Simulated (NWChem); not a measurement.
System meant: C2H3AuClN; SMILES [Au](<-[C-]#[N+]C)[Cl]

NWChem input:

```
start job
memory heap 200 mb stack 900 mb global 1100 mb
geometry units angstroms noautoz
  Au     0.147461     0.191712    -0.258085
  Cl     1.086198     1.422370    -1.917035
  C     -1.724057    -2.238968     3.028615
  N     -1.136389    -1.480580     2.000178
  C     -0.651252    -0.850879     1.149113
  H     -1.657095    -1.692121     3.980200
  H     -1.201255    -3.200833     3.129526
  H     -2.781886    -2.427846     2.795337
end
basis spherical
  * library def2-svp
end
dft
  xc b3lyp
  iterations 150
  mulliken
end
task dft energy
```

End of the output:

```
          Convergence Information
          -----------------------
          Convergence aids based upon iterative change in
          total energy or number of iterations.
          Levelshifting, if invoked, occurs when the
          HOMO/LUMO gap drops below (HL_TOL):  1.00D-02
          DIIS, if invoked, will attempt to extrapolate
          using up to (NFOCK): 10 stored Fock matrices.

                    Damping( 0%)  Levelshifting(0.5)       DIIS
                  --------------- ------------------- ---------------
          dE  on:    start            ASAP                start
          dE off:    2 iters        150 iters           150 iters

      Screening Tolerance Information
      -------------------------------
          Density screening/tol_rho:  1.00D-10
          AO Gaussian exp screening on grid/accAOfunc:  14
          CD Gaussian exp screening on grid/accCDfunc:  20
          XC Gaussian exp screening on grid/accXCfunc:  20
          Schwarz screening/accCoul:  1.00D-08

      Superposition of Atomic Density Guess
      -------------------------------------

      charge =      79.0 Au (Gold)

      symmetry species            s     p     d     f
      number of basis functions = 7     6     5     1
      number of cont. functions = 6     3     2     1
      number of closed shells   = 6     4     2     1
      number of open shells     = 0     0     1     0
      open shell occupation     = 0     0     9     0
 ------------------------------------------------------------------------
 atomscf:atomd: error in atom scf                   0
 ------------------------------------------------------------------------
 ------------------------------------------------------------------------
  current input line :
    21: task dft energy
 ------------------------------------------------------------------------
 ------------------------------------------------------------------------
 This error has not yet been assigned to a category
 ------------------------------------------------------------------------
 For more information see the NWChem manual at https://nwchemgit.github.io

0:atomscf:atomd: error in atom scf:Received an Error in Communication
```

### Question
What is wrong, and how is it mended?

### Answer
The run crashed. Cause: the def2 basis of a heavy element holds valence functions alone and wants its effective core potential (without it all electrons must fit into that basis). This input runs:
```
start job
memory heap 200 mb stack 900 mb global 1100 mb
geometry units angstroms noautoz
  Au     0.147461     0.191712    -0.258085
  Cl     1.086198     1.422370    -1.917035
  C     -1.724057    -2.238968     3.028615
  N     -1.136389    -1.480580     2.000178
  C     -0.651252    -0.850879     1.149113
  H     -1.657095    -1.692121     3.980200
  H     -1.201255    -3.200833     3.129526
  H     -2.781886    -2.427846     2.795337
end
basis spherical
  * library def2-svp
end
ecp
  Au library def2-ecp
end
dft
  xc b3lyp
  iterations 150
  mulliken
end
task dft energy
```
It converges to -728.56712 Ha (B3LYP/def2-SVP with def2 effective core potentials on Au).
